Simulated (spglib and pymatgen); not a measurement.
# Y2InCl7 in Pnma

```cif
data_Cl28In4Y8
_chemical_formula_sum 'Y8 In4 Cl28'
_space_group_name_H-M_alt 'Pnma'
_space_group_IT_number 62
_space_group_name_Hall '-P 2ac 2n'
_cell_length_a 12.79218
_cell_length_b 6.92349
_cell_length_c 12.65279
_cell_angle_alpha 90.000
_cell_angle_beta 90.000
_cell_angle_gamma 90.000
loop_
_atom_site_label
_atom_site_type_symbol
_atom_site_symmetry_multiplicity
_atom_site_Wyckoff_symbol
_atom_site_fract_x
_atom_site_fract_y
_atom_site_fract_z
_atom_site_occupancy
Y1 Y 4 c 0.23650 0.25000 0.53460 1
Y2 Y 4 c 0.24735 0.25000 0.83681 1
In1 In 4 c 0.03659 0.25000 0.20017 1
Cl1 Cl 8 d 0.12753 0.00846 0.95471 1
Cl2 Cl 8 d 0.11736 0.01046 0.41524 1
Cl3 Cl 4 c 0.10356 0.75000 0.18349 1
Cl4 Cl 8 d 0.17068 0.00588 0.68763 1
```

### Question
How many optical modes are there at Γ, of which symmetry, and which show in IR and Raman spectra?

### Answer
Point group mmm, 40 atoms in the primitive cell, 120 modes. Γ = 17Ag + 13B1g + 17B2g + 13B3g + 13Au + 17B1u + 13B2u + 17B3u. Acoustic: B1u + B2u + B3u. IR active: 16B1u + 12B2u + 16B3u. Raman active: 17Ag + 13B1g + 17B2g + 13B3g. Silent: 13Au. (Labels as in phonopy's character tables, standard setting.)

The structure is the DFT-relaxed one (GGA, GGA+U or r2SCAN) of Materials Project entry mp-29304. Worked out with spglib and pymatgen to 0.01 Å.
